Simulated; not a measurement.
## A series of runs on ZnSe (F-43m, 2 atoms in the cell)

```
ZnSe
1.0
    0.00000     2.83244     2.83244
    2.83244     0.00000     2.83244
    2.83244     2.83244     0.00000
Zn Se
1 1
Direct
  0.00000   0.00000   0.00000
  0.75000   0.75000   0.75000
```

Base run A: PBE, harder PAW files (source: dft), self-consistent single point.

Its settings: basis.ecutwfc = 660 eV; kpoints.mp_grid.grid = 5 5 5; hamiltonian.xc = pbe; hamiltonian.pseudopotentials = {kind: paw, source: dft}; scf.occupations.method = fixed.

The starting cell comes from a database of computed structures (which also holds hypothetical and non-ambient phases and stackings), without a prior relaxation at this level. The program's pressure includes its estimate of the finite-basis (Pulay) stress.

Total energies depend on the potentials, the functional and any Hubbard or dispersion term, so they are compared only between runs that share all of them.

Run A gave: pressure (GPa) 2.31; gap on the mesh (eV) 1.292.

Runs:
- B: magnetization.noncollinear: default → true; magnetization.spin_orbit: default → true [PBE with spin-orbit coupling]
- C: hamiltonian.pseudopotentials: {kind: paw, source: dft} → {kind: paw_fr, source: dft}; magnetization.noncollinear: default → true; magnetization.spin_orbit: default → false
- D: hamiltonian.xc: pbe → lda; magnetization.noncollinear: default → true; magnetization.spin_orbit: default → true [LDA (PW92) with spin-orbit coupling]

**Question.** What does run B change against A?

**Answer.** The pressure stays at 2.31 GPa and the gap on the mesh goes from 1.292 to 1.166 eV.

**Question.** What does run D change against A?

**Answer.** The pressure goes from 2.31 to -3.21 GPa and the gap on the mesh goes from 1.292 to 0.901 eV.

```csv
run,pressure (GPa),gap on the mesh (eV)
A,2.31,1.292
B,2.31,1.166
C,2.31,1.292
D,-3.21,0.901
```

Keys are those of the program.
